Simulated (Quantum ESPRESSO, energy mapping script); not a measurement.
# LiMnTe2: exchange couplings from total energies, part 2 of 3

Wanted: the magnetic order of LiMnTe2, its couplings and an estimate of its ordering temperature, by PBE+U (4 eV), QE, GBRV.

PBE with U = 4 eV on Mn d, ortho-atomic projectors; plane waves, U on orthogonalised atomic orbitals unless named otherwise, collinear spin, no spin–orbit coupling.

So far. Step 3 (Order 1: parallel, cell A of 8 atoms): The run ends ferromagnetic.

### Step 4. Run 2 (compensated +−; cell A, 8 atoms)

Level of this step: PBE with U = 4 eV on Mn d, ortho-atomic projectors, GBRV potentials (Quantum ESPRESSO).

This order reverses 4 of the 6 neighbours at 4.24 Å, 2 of the 2 neighbours at 7.21 Å and 4 of the 6 neighbours at 7.34 Å, counted for an average magnetic atom.

pw.in

```
&control
  calculation = 'scf'
  prefix = 'pw'
  outdir = './tmp/'
  pseudo_dir = './pseudo/'
  verbosity = 'low'
/
&system
  ibrav = 0
  nat = 8
  ntyp = 4
  ecutwfc = 45
  ecutrho = 360
  nbnd = 42
  occupations = 'smearing'
  smearing = 'fd'
  degauss = 0.00367493
  nspin = 2
  starting_magnetization(1) = 0.3000
  starting_magnetization(2) = -0.3000
/
&electrons
  conv_thr = 2.0e-08
  electron_maxstep = 120
  mixing_beta = 0.3
  mixing_mode = 'plain'
/
ATOMIC_SPECIES
  Mn1 54.9380 Mn.upf
  Mn2 54.9380 Mn.upf
  Li 6.9400 Li.upf
  Te 127.6000 Te.upf
CELL_PARAMETERS angstrom
  -4.24067594 0.00000000 0.00000000
  -0.00000000 7.34506618 0.00000000
  2.12033797 -3.67253309 -7.21349300
ATOMIC_POSITIONS crystal
  Mn1 0.82561500 0.15894833 0.65123000
  Mn2 0.32561500 0.65894833 0.65123000
  Li 0.60151450 0.60151450 0.20302900
  Li 0.10151450 0.10151450 0.20302900
  Te 0.50134900 0.83468233 0.00269800
  Te 0.00134900 0.33468233 0.00269800
  Te 0.24517150 0.91183817 0.49034300
  Te 0.74517150 0.41183817 0.49034300
K_POINTS automatic
  7 5 7 0 0 0
HUBBARD {ortho-atomic}
U Mn1-3d 4
U Mn2-3d 4
```

Launch:

```console
$ OMP_NUM_THREADS=1 mpirun -n 4 pw.x -nk 4 -in pw.in > pw.out
```

The log of the run:

```text
[banner, memory and clock lines left out]
Program PWSCF v.7.5 starts
[...]
unit-cell volume          =    1516.2577 (a.u.)^3
     number of atoms/cell      =            8
[...]
number of electrons       =        60.00
     number of Kohn-Sham states=           42
     kinetic-energy cutoff     =      45.0000  Ry
     charge density cutoff     =     360.0000  Ry
     scf convergence threshold =      2.0E-08
[...]
Exchange-correlation= SLA  PW   PBE  PBE
[...]
Hubbard projectors: ortho-atomic
     Hubbard parameters of DFT+U (Dudarev formulation) in eV:
[...]
atomic species   magnetization
[...]
2 Sym. Ops. (no inversion) found
[...]
number of k points=   128  Fermi-Dirac smearing, width (Ry)=  0.0037
[...]
Number of occupied Hubbard levels =   10.0000
     Atomic wfc used for Hubbard projectors are orthogonalized
[...]
iteration #  1     ecut=    45.00 Ry     beta= 0.30
[...]
Number of occupied Hubbard levels =    8.2010
     total energy              =    -555.53570642 Ry
     estimated scf accuracy    <       6.02073772 Ry
     total magnetization       =    -0.00 Bohr mag/cell
     absolute magnetization    =     8.29 Bohr mag/cell
     iteration #  2     ecut=    45.00 Ry     beta= 0.30
[...]
total energy              =    -555.47508418 Ry
     estimated scf accuracy    <      12.62944967 Ry
     total magnetization       =    -0.04 Bohr mag/cell
     absolute magnetization    =     5.58 Bohr mag/cell
     iteration #  3     ecut=    45.00 Ry     beta= 0.30
[...]
total energy              =    -557.27370352 Ry
     estimated scf accuracy    <       0.74577874 Ry
     total magnetization       =    -0.04 Bohr mag/cell
     absolute magnetization    =     9.55 Bohr mag/cell
[...]
total energy              =    -557.36976701 Ry
[...]
iteration # 15     ecut=    45.00 Ry     beta= 0.30
[...]
total energy              =    -557.36976735 Ry
     estimated scf accuracy    <       0.00000005 Ry
     total magnetization       =     0.00 Bohr mag/cell
     absolute magnetization    =    10.21 Bohr mag/cell
     iteration # 16     ecut=    45.00 Ry     beta= 0.30
[...]
Magnetic moment per site  (integrated on atomic sphere of radius R)
     atom   1 (R=0.247)  charge= 13.1101  magn=  4.2964
     atom   2 (R=0.247)  charge= 13.1101  magn= -4.2964
     atom   3 (R=0.277)  charge=  2.3988  magn= -0.0009
[...]
atom   7 (R=0.247)  charge=  2.7491  magn= -0.0331
     atom   8 (R=0.247)  charge=  2.7492  magn=  0.0331
     End of self-consistent calculation
     =================== HUBBARD OCCUPATIONS ===================
     ------------------------ ATOM    1 ------------------------
     Tr[ns(  1)] (up, down, total) =   4.93327  0.35269  5.28596
     Atomic magnetic moment for atom   1 =   4.58059
     SPIN  1
     eigenvalues:
       0.979  0.980  0.983  0.995  0.996
     eigenvectors (columns):
      -0.000 -0.895  0.443  0.053 -0.000
       0.817 -0.000  0.000 -0.000 -0.577
[...]
occupation matrix ns (before diag.):
[...]
SPIN  2
     eigenvalues:
[...]
eigenvectors (columns):
[...]
occupation matrix ns (before diag.):
[...]
------------------------ ATOM    2 ------------------------
     Tr[ns(  2)] (up, down, total) =   0.35269  4.93328  5.28596
     Atomic magnetic moment for atom   2 =  -4.58059
     SPIN  1
     eigenvalues:
[...]
eigenvectors (columns):
[...]
occupation matrix ns (before diag.):
[...]
SPIN  2
     eigenvalues:
[...]
eigenvectors (columns):
[...]
occupation matrix ns (before diag.):
[...]
0.001  0.000 -0.006  0.991 -0.000
       0.000 -0.008  0.000 -0.000  0.990
     Number of occupied Hubbard levels =   10.5719
     Number of k-points >= 100: set verbosity='high' to print the bands.
     the Fermi energy is     4.4923 ev
!    total energy              =    -557.36976751 Ry
     estimated scf accuracy    <       0.00000001 Ry
     smearing contrib. (-TS)   =      -0.00375338 Ry
     internal energy E=F+TS    =    -557.36601413 Ry
     The total energy is F=E-TS. E is the sum of the following terms:
     one-electron contribution =    -420.94175434 Ry
     hartree contribution      =     221.46548479 Ry
     xc contribution           =    -117.99087459 Ry
     ewald contribution        =    -240.01303090 Ry
     Hubbard energy            =       0.11416091 Ry
     total magnetization       =    -0.00 Bohr mag/cell
     absolute magnetization    =    10.21 Bohr mag/cell
     convergence has been achieved in  16 iterations
```

The job ended after 12 min (4 MPI ranks of Arm Neoverse V1, shared host; peak memory 2.8 GiB; 48 min of CPU time).

Spin moment in the sphere by atom:

| atom | spin moment in the sphere (μB) |
| --- | --- |
| Li1 | 0.00 |
| Li2 | 0.00 |
| Mn3 | 4.30 |
| Mn4 | -4.30 |
| Te5 | 0.13 |
| Te6 | -0.13 |
| Te7 | -0.03 |
| Te8 | 0.03 |

The run ends antiferromagnetic, 67.81 meV a magnetic atom above the parallel order of its cell (energies taken at zero occupation width, not the printed F).

### Step 5. Parallel start in cell B (8 atoms)

A new cell needs its own zero of energy.

This run holds the same structure in another cell (b 7.345 → 4.241 Å, c 8.368 → 14.427 Å, α 116.0 → 90.0°, β 104.7 → 90.0°, γ 90.0 → 120.0°).

pw.in

```
&control
  calculation = 'scf'
  prefix = 'pw'
  outdir = './tmp/'
  pseudo_dir = './pseudo/'
  verbosity = 'low'
/
&system
  ibrav = 0
  nat = 8
  ntyp = 3
  ecutwfc = 45
  ecutrho = 360
  nbnd = 47
  occupations = 'smearing'
  smearing = 'fd'
  degauss = 0.00367493
  nspin = 2
  starting_magnetization(1) = 0.3000
/
&electrons
  conv_thr = 2.0e-08
  electron_maxstep = 120
  mixing_beta = 0.3
  mixing_mode = 'plain'
/
ATOMIC_SPECIES
  Mn 54.9380 Mn.upf
  Li 6.9400 Li.upf
  Te 127.6000 Te.upf
CELL_PARAMETERS angstrom
  4.24067594 0.00000000 0.00000000
  -2.12033797 3.67253309 0.00000000
  0.00000000 0.00000000 14.42698600
ATOMIC_POSITIONS crystal
  Mn 0.33333333 0.66666667 0.17438500
  Mn 0.33333333 0.66666667 0.67438500
  Li 0.00000000 0.00000000 0.39848550
  Li 0.00000000 0.00000000 0.89848550
  Te 0.33333333 0.66666667 0.49865100
  Te 0.33333333 0.66666667 0.99865100
  Te 0.66666667 0.33333333 0.25482850
  Te 0.66666667 0.33333333 0.75482850
K_POINTS automatic
  8 8 2 0 0 0
HUBBARD {ortho-atomic}
U Mn-3d 4
```

The log of the run:

```text
[banner, memory and clock lines left out]
Program PWSCF v.7.5 starts
[...]
unit-cell volume          =    1516.2577 (a.u.)^3
     number of atoms/cell      =            8
[...]
number of electrons       =        60.00
     number of Kohn-Sham states=           47
     kinetic-energy cutoff     =      45.0000  Ry
     charge density cutoff     =     360.0000  Ry
[...]
The total energy is F=E-TS. E is the sum of the following terms:
     one-electron contribution =    -420.78531344 Ry
     hartree contribution      =     221.29783390 Ry
     xc contribution           =    -117.99003361 Ry
     ewald contribution        =    -240.01303090 Ry
     Hubbard energy            =       0.11354409 Ry
     total magnetization       =     8.41 Bohr mag/cell
     absolute magnetization    =    10.61 Bohr mag/cell
     convergence has been achieved in  19 iterations
[key lines of the parts left out:]
!    total energy              =    -557.37958473 Ry
the Fermi energy is     4.6017 ev
```

It took 2.8 min on 4 MPI ranks; peak memory 1.5 GiB; 11 min of CPU time.

The run ends ferromagnetic. For each magnetic atom its energy differs from the parallel run of the first cell by -2.95 meV, an error that one common reference would have brought in.

### Step 6. Run 4 (compensated +−; cell B, 8 atoms)

This order reverses 0 of the 6 neighbours at 4.24 Å, 2 of the 2 neighbours at 7.21 Å and 0 of the 6 neighbours at 7.34 Å, counted for an average magnetic atom.

pw.in: that of step 5 with these lines changed.

```diff
@@ -10,6 +10,6 @@
   nat = 8
-  ntyp = 3
+  ntyp = 4
   ecutwfc = 45
   ecutrho = 360
-  nbnd = 47
+  nbnd = 42
   occupations = 'smearing'
@@ -19,2 +19,3 @@
   starting_magnetization(1) = 0.3000
+  starting_magnetization(2) = -0.3000
 /
@@ -27,3 +28,4 @@
 ATOMIC_SPECIES
-  Mn 54.9380 Mn.upf
+  Mn1 54.9380 Mn.upf
+  Mn2 54.9380 Mn.upf
   Li 6.9400 Li.upf
@@ -35,4 +37,4 @@
 ATOMIC_POSITIONS crystal
-  Mn 0.33333333 0.66666667 0.17438500
-  Mn 0.33333333 0.66666667 0.67438500
+  Mn1 0.33333333 0.66666667 0.17438500
+  Mn2 0.33333333 0.66666667 0.67438500
   Li 0.00000000 0.00000000 0.39848550
@@ -46,2 +48,3 @@
 HUBBARD {ortho-atomic}
-U Mn-3d 4
+U Mn1-3d 4
+U Mn2-3d 4
```

The log of the run:

```text
[banner, memory and clock lines left out]
Program PWSCF v.7.5 starts
[...]
unit-cell volume          =    1516.2577 (a.u.)^3
     number of atoms/cell      =            8
[...]
number of electrons       =        60.00
     number of Kohn-Sham states=           42
     kinetic-energy cutoff     =      45.0000  Ry
     charge density cutoff     =     360.0000  Ry
[...]
The total energy is F=E-TS. E is the sum of the following terms:
     one-electron contribution =    -420.78774996 Ry
     hartree contribution      =     221.31004974 Ry
     xc contribution           =    -117.99180896 Ry
     ewald contribution        =    -240.01303090 Ry
     Hubbard energy            =       0.11209121 Ry
     total magnetization       =     0.00 Bohr mag/cell
     absolute magnetization    =    10.54 Bohr mag/cell
     convergence has been achieved in  19 iterations
[key lines of the parts left out:]
!    total energy              =    -557.37387117 Ry
the Fermi energy is     4.5558 ev
```

The job ended after 2.5 min (4 MPI ranks; peak memory 1.5 GiB).

The run ends antiferromagnetic, 41.72 meV a magnetic atom above the parallel order of its cell (energies taken at zero occupation width, not the printed F).

### Step 7. Order 5: parallel, cell C of 12 atoms

The parallel order again, as the reference for this cell.

pw.in

```
&control
  calculation = 'scf'
  prefix = 'pw'
  outdir = './tmp/'
  pseudo_dir = './pseudo/'
  verbosity = 'low'
/
&system
  ibrav = 0
  nat = 12
  ntyp = 3
  ecutwfc = 45
  ecutrho = 360
  nbnd = 69
  occupations = 'smearing'
  smearing = 'fd'
  degauss = 0.00367493
  nspin = 2
  starting_magnetization(1) = 0.3000
/
&electrons
  conv_thr = 3.0e-08
  electron_maxstep = 120
  mixing_beta = 0.3
  mixing_mode = 'plain'
/
ATOMIC_SPECIES
  Mn 54.9380 Mn.upf
  Li 6.9400 Li.upf
  Te 127.6000 Te.upf
CELL_PARAMETERS angstrom
  0.00000000 0.00000000 -7.21349300
  -0.00000000 7.34506618 0.00000000
  6.36101391 -3.67253309 0.00000000
ATOMIC_POSITIONS crystal
  Mn 0.65123000 0.33333333 0.00000000
  Mn 0.65123000 0.66666667 0.66666667
  Mn 0.65123000 0.00000000 0.33333333
  Li 0.20302900 0.00000000 0.00000000
  Li 0.20302900 0.33333333 0.66666667
  Li 0.20302900 0.66666667 0.33333333
  Te 0.00269800 0.33333333 0.00000000
  Te 0.00269800 0.66666667 0.66666667
  Te 0.00269800 0.00000000 0.33333333
  Te 0.49034300 0.33333333 0.33333333
  Te 0.49034300 0.66666667 0.00000000
  Te 0.49034300 0.00000000 0.66666667
K_POINTS automatic
  4 5 5 0 0 0
HUBBARD {ortho-atomic}
U Mn-3d 4
```

The log of the run:

```text
[banner, memory and clock lines left out]
Program PWSCF v.7.5 starts
[...]
unit-cell volume          =    2274.3865 (a.u.)^3
     number of atoms/cell      =           12
[...]
number of electrons       =        90.00
     number of Kohn-Sham states=           69
     kinetic-energy cutoff     =      45.0000  Ry
     charge density cutoff     =     360.0000  Ry
[...]
The total energy is F=E-TS. E is the sum of the following terms:
     one-electron contribution =    -631.18103371 Ry
     hartree contribution      =     331.95085074 Ry
     xc contribution           =    -176.98545761 Ry
     ewald contribution        =    -360.01954634 Ry
     Hubbard energy            =       0.17022754 Ry
     total magnetization       =    12.62 Bohr mag/cell
     absolute magnetization    =    15.91 Bohr mag/cell
     convergence has been achieved in  15 iterations
[key lines of the parts left out:]
!    total energy              =    -836.06931780 Ry
the Fermi energy is     4.5890 ev
```

It took 4.7 min on 4 MPI ranks; peak memory 2.3 GiB; 19 min of CPU time.

The run ends ferromagnetic. For each magnetic atom its energy differs from the parallel run of the first cell by -1.59 meV, an error that one common reference would have brought in.

### Step 8. Uncompensated ++− start in cell C (12 atoms)

This order reverses 4 of the 6 neighbours at 4.24 Å, 0 of the 2 neighbours at 7.21 Å and 0 of the 6 neighbours at 7.34 Å, counted for an average magnetic atom.

pw.in: that of step 7 with these lines changed.

```diff
@@ -10,6 +10,6 @@
   nat = 12
-  ntyp = 3
+  ntyp = 4
   ecutwfc = 45
   ecutrho = 360
-  nbnd = 69
+  nbnd = 64
   occupations = 'smearing'
@@ -19,2 +19,3 @@
   starting_magnetization(1) = 0.3000
+  starting_magnetization(2) = -0.3000
 /
@@ -27,3 +28,4 @@
 ATOMIC_SPECIES
-  Mn 54.9380 Mn.upf
+  Mn1 54.9380 Mn.upf
+  Mn2 54.9380 Mn.upf
   Li 6.9400 Li.upf
@@ -35,5 +37,5 @@
 ATOMIC_POSITIONS crystal
-  Mn 0.65123000 0.33333333 0.00000000
-  Mn 0.65123000 0.66666667 0.66666667
-  Mn 0.65123000 0.00000000 0.33333333
+  Mn1 0.65123000 0.33333333 0.00000000
+  Mn1 0.65123000 0.66666667 0.66666667
+  Mn2 0.65123000 0.00000000 0.33333333
   Li 0.20302900 0.00000000 0.00000000
@@ -50,2 +52,3 @@
 HUBBARD {ortho-atomic}
-U Mn-3d 4
+U Mn1-3d 4
+U Mn2-3d 4
```

The log of the run:

```text
[banner, memory and clock lines left out]
Program PWSCF v.7.5 starts
[...]
unit-cell volume          =    2274.3865 (a.u.)^3
     number of atoms/cell      =           12
[...]
number of electrons       =        90.00
     number of Kohn-Sham states=           64
     kinetic-energy cutoff     =      45.0000  Ry
     charge density cutoff     =     360.0000  Ry
[...]
The total energy is F=E-TS. E is the sum of the following terms:
     one-electron contribution =    -631.43656909 Ry
     hartree contribution      =     332.22719529 Ry
     xc contribution           =    -176.98887221 Ry
     ewald contribution        =    -360.01954634 Ry
     Hubbard energy            =       0.16971466 Ry
     total magnetization       =     4.01 Bohr mag/cell
     absolute magnetization    =    15.30 Bohr mag/cell
     convergence has been achieved in  18 iterations
[key lines of the parts left out:]
!    total energy              =    -836.05342619 Ry
the Fermi energy is     4.4898 ev
```

The job ended after 5.5 min (4 MPI ranks; peak memory 2.2 GiB).

The run ends ferrimagnetic, 74.32 meV a magnetic atom above the parallel order of its cell (energies taken at zero occupation width, not the printed F).

(Part 2 of 3 ends here.)

[Logs and program files are shortened in this print: banners, set-up blocks, solver, clock and traceback lines can be left out without a mark of their own.]

[Logs are printed without paths, hosts, clocks, repeated set-up lines and the standing remarks that a program may print on its own settings, such as how far it seeks lower states.]

[Hosts, paths, dates, database ids (printed as entryN), source tags and the programs' standing remarks are cut or masked in the printed files.]

[Where a cell is said to come from a database of computed structures, the database is the Materials Project.]
